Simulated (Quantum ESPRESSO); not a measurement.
Input and output of a self-consistent single point for NaI (P1, 2 atoms in the cell) (Quantum ESPRESSO).

Method of the run: LDA (PZ), GBRV 1.5 ultrasoft (LDA) pseudopotentials (plane waves; Quantum ESPRESSO).

```
CELL_PARAMETERS angstrom
      0.00000     3.21866     3.21866
      3.21866     0.00000     3.21866
      3.21866     3.21866     0.00000
ATOMIC_POSITIONS crystal
  Na 0.99933 0.99897 0.00380
  I  0.50067 0.50103 0.49620
```

Reference input (self-consistent single point, DFT, LDA (PZ), plane waves, GBRV 1.5 ultrasoft (LDA) pseudopotentials): ecutwfc = 40 Ry; ecutrho = 200 Ry; occupations = fixed; potentials = {Na: na_lda_v1.5.uspp.F.UPF, I: i_lda_v1.uspp.F.UPF}; K_POINTS = automatic 7 7 7 0 0 0; nbnd = 14; conv_thr = 1e-08 Ry; mixing_beta = 0.7. This run's input differs from it in these lines:

```diff
@@ -12,4 +12,4 @@
     ntyp = 2
-    ecutwfc = 40
-    ecutrho = 200
+    ecutwfc = 36
+    ecutrho = 180
     occupations = 'fixed'
```

Log, with long lists cut:

```
     Self-consistent Calculation

     iteration #  1     ecut=    36.00 Ry     beta= 0.70

     Threshold (ethr) on eigenvalues was too large:
     Diagonalizing with lowered threshold

     total energy              =    -160.00448479 Ry
     estimated scf accuracy    <       0.01601085 Ry

     iteration #  2     ecut=    36.00 Ry     beta= 0.70

     total energy              =    -160.00799768 Ry
     estimated scf accuracy    <       0.00201566 Ry

     iteration #  3     ecut=    36.00 Ry     beta= 0.70

     total energy              =    -160.00841731 Ry
     estimated scf accuracy    <       0.00007646 Ry

     iteration #  4     ecut=    36.00 Ry     beta= 0.70

     total energy              =    -160.00842579 Ry
     estimated scf accuracy    <       0.00000112 Ry

     iteration #  5     ecut=    36.00 Ry     beta= 0.70

     total energy              =    -160.00842662 Ry
     estimated scf accuracy    <       0.00000008 Ry

     iteration #  6     ecut=    36.00 Ry     beta= 0.70
     End of self-consistent calculation

     Number of k-points >= 100: set verbosity='high' to print the bands.

     highest occupied, lowest unoccupied level (ev):     1.6008    4.9704

!    total energy              =    -160.00842664 Ry
     estimated scf accuracy    <          7.5E-09 Ry

     convergence has been achieved in   6 iterations

     Forces acting on atoms (cartesian axes, Ry/au):

     atom    1 type  1   force =    -0.00053817   -0.00061004    0.00032959
     atom    2 type  2   force =     0.00053817    0.00061004   -0.00032959

     Total force =     0.001241     Total SCF correction =     0.000010

          total   stress  (Ry/bohr**3)                   (kbar)     P=      -14.95
  -0.00010159  -0.00000008   0.00000004          -14.94       -0.01        0.01
  -0.00000008  -0.00010148   0.00000005           -0.01      -14.93        0.01
   0.00000004   0.00000005  -0.00010183            0.01        0.01      -14.98

   JOB DONE.
```

The run converged in 6 iterations. Against the reference run the free energy hardly moves (within 1 meV/atom), the pressure goes from -1.39 to -1.50 GPa, the largest force stays at 0.023 eV/Å and the gap on the mesh stays at 3.370 eV.

The starting cell comes from a database of computed structures (which also holds hypothetical and non-ambient phases and stackings), without a prior relaxation at this level. Its atoms were displaced at random from the sites of space group no. 225. Spin-orbit coupling is off.
